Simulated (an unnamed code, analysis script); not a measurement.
# Fixed-spin-moment curve of TiAu

Wanted: E(M), the field that holds each moment, and the spin susceptibility of TiAu.

Method: PBE, PAW set soft_2, in the unnamed code.

## Step 1: Starting point

Symmetry: Pm-3m, No. 221, cubic system. The conventional cell has a = 3.254 Å, b = 3.254 Å, c = 3.254 Å, α = 90.00°, β = 90.00°, γ = 90.00°. Ti has 8 Au at 2.82 Å nearest. Nearest to Au lie 8 Ti at 2.82 Å. Farther neighbours are not listed.

## Step 2: The collinear state

The work starts on two spin channels, which tell the size of the moments.

File input.yaml:

```yaml
crystal:
  lattice:
    - [3.254, 0.0, 0.0]
    - [0.0, 3.254, 0.0]
    - [0.0, 0.0, 3.254]
  atoms:
    - { symbol: Ti, position: [0.5, 0.5, 0.5], spin: 1.0 }
    - { symbol: Au, position: [0.0, 0.0, 0.0] }
magnetization:
  spin_polarized: true
kpoints:
  mp_grid: { grid: [10, 10, 10] }
hamiltonian:
  xc: pbe
scf:
  occupations: { method: fermi_dirac, width: 0.1 }
  max_iter: 120
  convergence: { dr2_threshold: 1.0e-08 }
output:
  write_density: true
  write_potential: true
  elf: true
  volumetric_format: npy
```

Command:

```console
> dft run input.yaml --threads 1 --pin off --max-ram 2048MiB --backend cpu --events-out ev --progress --plain --runs-dir out
```

Numbers of over 12 decimals in the logs are rounded to 6 here.

Log:

```text
Engine: dft, aarch64-unknown-linux-gnu
Pseudopotentials: kind: paw
Pseudopotential: Ti, paw, valence charge 12, recommended cutoff 420 eV (normal), Ti.paw
Pseudopotential: Au, paw, valence charge 19, recommended cutoff 420 eV (normal), Au.paw
Functional definition: PBE
  parameter kappa = 0.804
  parameter beta = 0.066725
  exchange = pbe_x(kappa = kappa, mu = beta*pi^2/3)
  correlation = pbe_c(beta = beta)
Crystal: 2 atoms, lattice volume = 34.455 Å³
Basis set: ecut = 420 eV, 691 PW (Γ)
Bands: 20, of which v1, the nominal top of the filled ones, is band 16 counted from 1 (15 counted from 0)
Symmetry: 48 space group operations
Space group: Pm-3m (ITA 221), of the structure as read, at distance tolerance 3.3e-5 Å
Magnetic group: BNS 221.92 (UNI 1594), of the structure as read, at distance tolerance 3.3e-5 Å
k-points: 56 of 1000
Non-local potential: Ti, projectors of the file, l = 0: 3, l = 1: 2, l = 2: 3, l = 3: 1
Non-local potential: Au, projectors of the file, l = 0: 3, l = 1: 2, l = 2: 2, l = 3: 1
PAW form: soft (Blöchl's): semilocal exchange-correlation on the pseudo side does not see the compensation charge
PAW one-centre angular grid: Ti, 590 points (default); XC on 64 Gauss nodes
PAW one-centre angular grid: Au, 590 points (default); XC on 64 Gauss nodes
Initial density: superposition of atomic densities (chi_scale 0.1, normalization cell, long waves kept (reshape's long-wave potential 0.00 eV rms))
Starting moments: Σ|m| = 1 μB on 1 of 2 sites
Initial wavefunctions: pseudopotential atomic-orbital guess
Functional: x = pbe(κ = 0.804, μ = 0.219515), c = pbe(β = 0.066725)
SCF iter   1: F=—  HF=-15653.440122 eV  |F-HF|=—  |Δ(HF+E_count)|=         —  Δρ=1.20e-1 (↑1.20e-1 ↓1.20e-1)  dr2=3.31e1  dr2_m=2.17e-2  M=1.173 μB ∫|m|=1.184 μB  β_m=0.30  ethr=3.10e-3  ⟨swp⟩=4.2  Hψ=8193  notcnv=0
Mixer restart at iter 1: flushing history
preconditioner: auto → none  [metal: Δε(μ)=0.008 eV  Ē_g=4.802 eV  σ=0.100 eV  W_gap=0.02  n_scr=6 (ndim 8)  ℏωp=24.5 eV  f_vac=0.000  D(μ)=4.52/eV (n_scr^D=80)  sad-step TF]
SCF iter   2: F=—  HF=-15650.788233 eV  |F-HF|=—  |Δ(HF+E_count)|=    2.65e0  Δρ=5.53e-2 (↑4.64e-2 ↓5.53e-2)  dr2=6.20e0  dr2_m=3.50e-2  M=0.883 μB ∫|m|=0.890 μB  β_m=0.40  ethr=3.10e-3  ⟨swp⟩=2.8  Hψ=5292  notcnv=0
SCF iter   3: F=—  HF=-15649.585954 eV  |F-HF|=—  |Δ(HF+E_count)|=    1.20e0  Δρ=1.59e-2 (↑1.59e-2 ↓1.22e-2)  dr2=8.57e-2  dr2_m=2.09e-2  M=0.824 μB ∫|m|=0.827 μB  β_m=0.54  ethr=3.10e-3  ⟨swp⟩=2.4  Hψ=4515  notcnv=0
SCF iter   4: F=—  HF=-15649.672276 eV  |F-HF|=—  |Δ(HF+E_count)|=   8.63e-2  Δρ=1.65e-2 (↑1.65e-2 ↓5.79e-3)  dr2=2.17e-1  dr2_m=1.61e-2  M=0.743 μB ∫|m|=0.745 μB  β_m=0.54  ethr=2.76e-4  ⟨swp⟩=2.0  Hψ=5360  notcnv=0
SCF iter   5: F=—  HF=-15649.696615 eV  |F-HF|=—  |Δ(HF+E_count)|=   2.43e-2  Δρ=7.29e-3 (↑7.29e-3 ↓3.63e-3)  dr2=5.78e-2  dr2_m=3.87e-3  M=0.774 μB ∫|m|=0.777 μB  β_m=0.77  ethr=2.76e-4  ⟨swp⟩=2.1  Hψ=3934  notcnv=0
SCF iter   6: F=—  HF=-15649.694128 eV  |F-HF|=—  |Δ(HF+E_count)|=   2.49e-3  Δρ=1.01e-3 (↑1.01e-3 ↓8.45e-4)  dr2=4.00e-4  dr2_m=1.89e-4  M=0.809 μB ∫|m|=0.811 μB  β_m=0.77  ethr=1.87e-4  ⟨swp⟩=2.0  Hψ=3495  notcnv=0
SCF iter   7: F=—  HF=-15649.694431 eV  |F-HF|=—  |Δ(HF+E_count)|=   3.03e-4  Δρ=1.32e-3 (↑1.32e-3 ↓6.94e-4)  dr2=3.98e-4  dr2_m=2.91e-4  M=0.832 μB ∫|m|=0.834 μB  β_m=0.77  ethr=1.29e-6  ⟨swp⟩=2.0  Hψ=4077  notcnv=0
SCF iter   8: F=—  HF=-15649.694670 eV  |F-HF|=—  |Δ(HF+E_count)|=   2.39e-4  Δρ=5.96e-4 (↑5.96e-4 ↓4.56e-4)  dr2=2.74e-5  dr2_m=7.93e-5  M=0.868 μB ∫|m|=0.870 μB  β_m=0.88  ethr=1.28e-6  ⟨swp⟩=2.0  Hψ=3623  notcnv=0
SCF iter   9: F=—  HF=-15649.694680 eV  |F-HF|=—  |Δ(HF+E_count)|=   9.82e-6  Δρ=3.10e-4 (↑3.10e-4 ↓1.39e-4)  dr2=3.85e-5  dr2_m=1.31e-5  M=0.879 μB ∫|m|=0.881 μB  β_m=0.94  ethr=8.84e-8  ⟨swp⟩=2.0  Hψ=4020  notcnv=0
SCF iter  10: F=—  HF=-15649.694677 eV  |F-HF|=—  |Δ(HF+E_count)|=   2.95e-6  Δρ=2.83e-5 (↑2.83e-5 ↓1.22e-5)  dr2=6.56e-7  dr2_m=6.02e-8  M=0.883 μB ∫|m|=0.886 μB  β_m=0.97  ethr=8.84e-8  ⟨swp⟩=2.3  Hψ=3293  notcnv=0
SCF iter  11: F=—  HF=-15649.694677 eV  |F-HF|=—  |Δ(HF+E_count)|=   7.70e-9  Δρ=4.19e-6 (↑3.65e-6 ↓4.19e-6)  dr2=1.47e-10  dr2_m=4.77e-9  M=0.884 μB ∫|m|=0.886 μB  β_m=0.99  ethr=2.12e-9  ⟨swp⟩=2.3  Hψ=3313  notcnv=0
SCF iter  12: F=-15649.694677 eV  HF=-15649.694677 eV  |F-HF|=1.68e-9  |Δ(HF+E_count)|=   3.64e-9  Δρ=1.65e-6 (↑1.65e-6 ↓5.51e-7)  dr2=1.90e-9  dr2_m=2.13e-10  M=0.884 μB ∫|m|=0.886 μB  ethr=1.00e-12  ⟨swp⟩=1.0  Hψ=7284  notcnv=0
SCF 1 converged in 12 iterations: F = -15649.694677 eV  dr2 = 1.90e-9
  greatest PAW one-centre occupation: 1.000 electrons in one spin orbital (limit 2), on the Au atom at site 1 (counted from 0), in its partial waves of l = 0
SCF converged after 12 iterations
Magnetization: 0.8838 μB (15.9419 up, 15.0581 down)
Absolute magnetization: 0.8860 μB (∫|ρ↑−ρ↓|, with the PAW one-centre terms)
Spin contamination: 0.0121 ħ² per cell (⟨S²⟩ above its minimum at these occupations)
Per-site moments (μB) at R_I (Å): [(0.639028, 1.162444), (0.072054, 1.162444)]
Free energy (F): -15649.694677 eV
Harris-Foulkes:  -15649.694677 eV  (|F-HF|=1.68e-9)
Internal energy: -15649.603986 eV  (E = F + TS)
E sigma→0 (E₀):  -15649.649332 eV
Entropy (-TS):   -0.090691 eV (-45.346 meV/atom)
Fermi energy:    17.356846 eV
--- Per-component energies (eV) ---
  E_band       = -398.684737
  E_kinetic    = 875.904081
  E_local      = -2667.201906  (includes V_loc(G=0)·N_el)
  E_nonlocal   = 79.133743
  E_hartree    = 1121.068013
  E_xc         = -326.615140
  E_vxc        = -398.706863  (∫ρ·V_xc dr)
  E_paw        = -10752.480997  (= ΣΔE_a)
  E_vpaw       = -529.951516  (= ΣTr[D̂ρ^β])
  E_aug_tail   = 0.001559  (compensation charges beyond the density's cutoff)
  E_ewald      = -3979.413339
  E_smearing   = -0.090691  (= −TS)
  E_closure    = -0.000000  (closes the sum)
  Σ components = -15649.694677   (vs F -15649.694677, Δ=0.00e0)
--- Band table (eV; the first three rows and the last of 112) ---
  k-point 0 ↑: bands = [... 12 lower, 13.0016, 13.0016, 17.2891, 17.2891, 19.1725, 19.1725, 19.1725, 24.0044]
  k-point 1 ↑: bands = [... 12 lower, 12.9629, 13.0278, 17.1943, 17.3160, 18.9304, 18.9304, 19.1240, 23.1137]
  k-point 2 ↑: bands = [... 12 lower, 12.8635, 13.0982, 16.9391, 17.3069, 18.4207, 18.4207, 18.9955, 21.4352]
  k-point 55 ↓: bands = [... 12 lower, 14.1208, 15.6346, 15.6346, 15.6346, 19.7362, 20.0879, 20.0879, 25.0130]
```

Wall time 6.6 s (1 thread of Arm Neoverse V2, shared host); peak memory 0.35 GiB.

Spin moment in the atom's sphere by atom:

```tsv
atom	spin moment in the atom's sphere (μB)
Ti1	0.639
Au2	0.072
```

Tables count atoms from 1; parts of the log count from 0.

The run ends ferromagnetic, with a net moment of 0.884 μB a cell. With one Ti atom carrying the moment, parallel order of its images is forced by the cell, not found.

Spin density in the ac plane at fractional y = 0.000, with atoms of Au within 0.2 Å of it.

Ten even steps from '0' (-0.002 e/Å³) to '9' (0.068 e/Å³):
```
54564100000014654
85221000000001225
96200000000000026
64100001111000014
11000111221110001
00000122332210000
00001123443211000
00001234444321000
00001234444321000
00001123443211000
00000122332210000
11000111221110001
64100001111000014
96200000000000026
85221000000001225
54564100000014654
45896100000016985
```
Columns run along a (3.3 Å), rows up along c (3.3 Å). Atoms in or near the plane, at fractional coordinates: Au at (0.00, 0.00).

Valence density in the ac plane at fractional y = 0.000, with atoms of Au within 0.2 Å of it. It is the smooth field of the valence electrons, not physical close to the nuclei.

Ten even steps from '_' (0 e/Å³) to '@' (15 e/Å³):
```
%%##++--..________________..--++##
**++==::..________________..::==++
----::..____________________..::--
......________________________....
__________________________________
__________________________________
__________________________________
__________________________________
__________________________________
__________________________________
__________________________________
__________________________________
......________________________....
----::..____________________..::--
**++==::..________________..::==++
%%##++--..________________..--++##
@@%%**--..________________..--**%%
```
Columns run along a (3.3 Å), rows up along c (3.3 Å). Atoms in or near the plane, at fractional coordinates: Au at (0.00, 0.00).

ELF in the ac plane at fractional y = 0.000, with atoms of Au within 0.2 Å of it. It is the smooth field of the valence electrons, not physical close to the nuclei.

Ten even steps from '_' (0.23) to '@' (0.80):
```
@@%%**++==::____________::==++**%%
##**++==--..____________..--==++**
**++==--::......____......::--==++
====--::....................::--==
::::........::........::........::
..____....::............::....____
______..........____..........____
________......________......______
________......________......______
______..........____..........____
..____....::............::....____
::::........::........::........::
====--::....................::--==
**++==--::......____......::--==++
##**++==--..____________..--==++**
@@%%**++==::____________::==++**%%
@@@@##**==::..________..::==**##@@
```
Columns run along a (3.3 Å), rows up along c (3.3 Å). Atoms in or near the plane, at fractional coordinates: Au at (0.00, 0.00).

## Step 3: Without spin

The state without spin is the zero of E(M).

input.yaml, the sections that differ from step 2:

```yaml
crystal:
  lattice:
    - [3.254, 0.0, 0.0]
    - [0.0, 3.254, 0.0]
    - [0.0, 0.0, 3.254]
  atoms:
    - { symbol: Ti, position: [0.5, 0.5, 0.5] }
    - { symbol: Au, position: [0.0, 0.0, 0.0] }
basis:
  ecutwfc: 420.0
output:
  eigenvalues: true
# kpoints, hamiltonian, scf: as in step 2
# magnetization: removed
```

Log:

```text
[...]
Crystal: 2 atoms, lattice volume = 34.455 Å³
Basis set: ecut = 420 eV, 691 PW (Γ)
Bands: 20, of which v1, the nominal top of the filled ones, is band 16 counted from 1 (15 counted from 0)
Symmetry: 48 space group operations
[...]
k-points: 56 of 1000
[...]
SCF iter   1: F=—  HF=-15649.681564 eV  |F-HF|=—  |Δ(HF+E_count)|=         —  Δρ=4.58e-3  dr2=2.23e-3  ethr=1.77e-3  ⟨swp⟩=4.3  Hψ=4184  notcnv=0
[...]
SCF iter   6: F=-15649.682853 eV  HF=-15649.682853 eV  |F-HF|=4.18e-10  |Δ(HF+E_count)|=   1.47e-8  Δρ=2.54e-6  dr2=1.37e-9  ethr=3.23e-11  ⟨swp⟩=1.6  Hψ=2781  notcnv=0
SCF 1 converged in 6 iterations: F = -15649.682853 eV  dr2 = 1.37e-9
[...]
SCF converged after 6 iterations
Free energy (F): -15649.682853 eV
[...]
Internal energy: -15649.571842 eV  (E = F + TS)
E sigma→0 (E₀):  -15649.627347 eV
Entropy (-TS):   -0.111011 eV (-55.505 meV/atom)
Fermi energy:    17.356316 eV
[...]
--- Band table (eV; the first three rows and the last of 56) ---
  k-point 0: bands = [... 12 lower, 13.0094, 13.0094, 17.6374, 17.6374, 19.3086, 19.3086, 19.3086, 24.0835]
  k-point 1: bands = [... 12 lower, 12.9706, 13.0350, 17.5445, 17.6587, 19.0652, 19.0652, 19.2605, 23.2132]
  k-point 2: bands = [... 12 lower, 12.8708, 13.1037, 17.2950, 17.6196, 18.5544, 18.5544, 19.1334, 21.5790]
  k-point 55: bands = [... 12 lower, 14.0705, 15.4761, 15.4761, 15.4761, 19.5551, 19.5551, 19.7265, 24.8786]
```

Run time: 1.5 s. Hardware: 1 thread; peak memory 0.31 GiB.

The free collinear run lies 11.8 meV below it.

## Step 4: Total moment fixed at 0.357 μB

Two Fermi levels, one a spin, hold the total moment exactly, which reaches states that a free run would leave.

input.yaml, the sections that differ from step 3:

```yaml
crystal:
  lattice:
    - [3.254, 0.0, 0.0]
    - [0.0, 3.254, 0.0]
    - [0.0, 0.0, 3.254]
  atoms:
    - { symbol: Ti, position: [0.5, 0.5, 0.5], spin: 0.357 }
    - { symbol: Au, position: [0.0, 0.0, 0.0] }
magnetization:
  spin_polarized: true
  initial_magnetization: 0.357
  spin_locking: { lock_magnetization: hard }
# kpoints, hamiltonian, scf, basis: as in step 3
# output: removed
```

Log:

```text
[...]
Crystal: 2 atoms, lattice volume = 34.455 Å³
Basis set: ecut = 420 eV, 691 PW (Γ)
Bands: 20, of which v1, the nominal top of the filled ones, is band 16 counted from 1 (15 counted from 0)
Symmetry: 48 space group operations
[...]
k-points: 56 of 1000
[...]
Starting moments: Σ|m| = 0.357 μB on 1 of 2 sites
[...]
SCF iter   1: F=—  HF=-15653.477468 eV  |F-HF|=—  |Δ(HF+E_count)|=         —  Δρ=1.19e-1 (↑1.19e-1 ↓1.19e-1)  dr2=3.28e1  dr2_m=6.51e-4  M=0.357 μB ∫|m|=0.364 μB  β_m=0.30  ethr=3.10e-3  ⟨swp⟩=4.2  Hψ=8184  notcnv=0
[...]
SCF iter  12: F=-15649.686784 eV  HF=-15649.686784 eV  |F-HF|=2.55e-11  |Δ(HF+E_count)|=  7.28e-12  Δρ=1.12e-7 (↑1.12e-7 ↓1.08e-7)  dr2=2.98e-11  dr2_m=4.90e-14  M=0.357 μB ∫|m|=0.359 μB  ethr=1.00e-12  ⟨swp⟩=1.0  Hψ=5551  notcnv=0
SCF 1 converged in 12 iterations: F = -15649.686784 eV  dr2 = 2.98e-11
[...]
SCF converged after 12 iterations
Stability checked in part: among states of this total moment the steps that led to this state did not find it unstable. No probe was made; neither looks for a lower state of another moment (fixed_total_moment; see scf.lower_state_search)
Magnetization: 0.3570 μB (15.6785 up, 15.3215 down)
Absolute magnetization: 0.3588 μB (∫|ρ↑−ρ↓|, with the PAW one-centre terms)
[...]
Per-site moments (μB) at R_I (Å): [(0.264461, 1.162444), (0.026386, 1.162444)]
Free energy (F): -15649.686784 eV
[...]
Internal energy: -15649.580750 eV  (E = F + TS)
E sigma→0 (E₀):  -15649.633767 eV
Entropy (-TS):   -0.106034 eV (-53.017 meV/atom)
Fermi energy:    17.355950 (↑ 17.336782, ↓ 17.375118) eV
[...]
```

Elapsed: 5 s, on 1 thread; peak memory 0.34 GiB.

The energy is -3.93 meV from the state without spin, and the largest site carries 0.264 μB.

## Step 5: Total moment fixed at 0.714 μB

input.yaml, the sections that differ from step 4:

```yaml
crystal:
  lattice:
    - [3.254, 0.0, 0.0]
    - [0.0, 3.254, 0.0]
    - [0.0, 0.0, 3.254]
  atoms:
    - { symbol: Ti, position: [0.5, 0.5, 0.5], spin: 0.714 }
    - { symbol: Au, position: [0.0, 0.0, 0.0] }
magnetization:
  spin_polarized: true
  initial_magnetization: 0.714
  spin_locking: { lock_magnetization: hard }
# kpoints, hamiltonian, scf, basis: as in step 4
```

Log:

```text
[...]
Crystal: 2 atoms, lattice volume = 34.455 Å³
Basis set: ecut = 420 eV, 691 PW (Γ)
Bands: 20, of which v1, the nominal top of the filled ones, is band 16 counted from 1 (15 counted from 0)
Symmetry: 48 space group operations
[...]
k-points: 56 of 1000
[...]
Starting moments: Σ|m| = 0.714 μB on 1 of 2 sites
[...]
Magnetization: 0.7140 μB (15.8570 up, 15.1430 down)
Absolute magnetization: 0.7161 μB (∫|ρ↑−ρ↓|, with the PAW one-centre terms)
[...]
Per-site moments (μB) at R_I (Å): [(0.520593, 1.162444), (0.056562, 1.162444)]
Free energy (F): -15649.693439 eV
[...]
Internal energy: -15649.596997 eV  (E = F + TS)
E sigma→0 (E₀):  -15649.645218 eV
Entropy (-TS):   -0.096443 eV (-48.221 meV/atom)
Fermi energy:    17.355019 (↑ 17.341714, ↓ 17.368324) eV
[...]
[key lines of the parts left out:]
SCF converged after 11 iterations
```

Wall time 4.8 s (1 thread); peak memory 0.34 GiB.

The energy is -10.6 meV from the state without spin, and the largest site carries 0.521 μB.

## Step 6: Total moment fixed at 1.786 μB

input.yaml, the sections that differ from step 5:

```yaml
crystal:
  lattice:
    - [3.254, 0.0, 0.0]
    - [0.0, 3.254, 0.0]
    - [0.0, 0.0, 3.254]
  atoms:
    - { symbol: Ti, position: [0.5, 0.5, 0.5], spin: 1.786 }
    - { symbol: Au, position: [0.0, 0.0, 0.0] }
magnetization:
  spin_polarized: true
  initial_magnetization: 1.786
  spin_locking: { lock_magnetization: hard }
# kpoints, hamiltonian, scf, basis: as in step 5
```

Log:

```text
[...]
Crystal: 2 atoms, lattice volume = 34.455 Å³
Basis set: ecut = 420 eV, 691 PW (Γ)
Bands: 21, of which v1, the nominal top of the filled ones, is band 16 counted from 1 (15 counted from 0)
Symmetry: 48 space group operations
[...]
k-points: 56 of 1000
[...]
Starting moments: Σ|m| = 1.786 μB on 1 of 2 sites
[...]
Magnetization: 1.7860 μB (16.3930 up, 14.6070 down)
Absolute magnetization: 1.7880 μB (∫|ρ↑−ρ↓|, with the PAW one-centre terms)
[...]
Per-site moments (μB) at R_I (Å): [(1.210790, 1.162444), (0.166524, 1.162444)]
Free energy (F): -15649.587785 eV
[...]
Internal energy: -15649.515926 eV  (E = F + TS)
E sigma→0 (E₀):  -15649.551856 eV
Entropy (-TS):   -0.071859 eV (-35.930 meV/atom)
Fermi energy:    17.296240 (↑ 17.590311, ↓ 17.002168) eV
[...]
[key lines of the parts left out:]
SCF converged after 11 iterations
```

Elapsed: 5.2 s, on 1 thread; peak memory 0.34 GiB.

The energy is 95.1 meV from the state without spin, and the largest site carries 1.21 μB.

(Part 1 of 2 ends here.)

[Logs and program files are shortened in this print: banners, set-up blocks, solver, clock and traceback lines can be left out without a mark of their own.]

[Logs are printed without paths, hosts, clocks, repeated set-up lines and the standing remarks that a program may print on its own settings, such as how far it seeks lower states.]

[Hosts, paths, dates, database ids (printed as entryN), source tags and the programs' standing remarks are cut or masked in the printed files.]
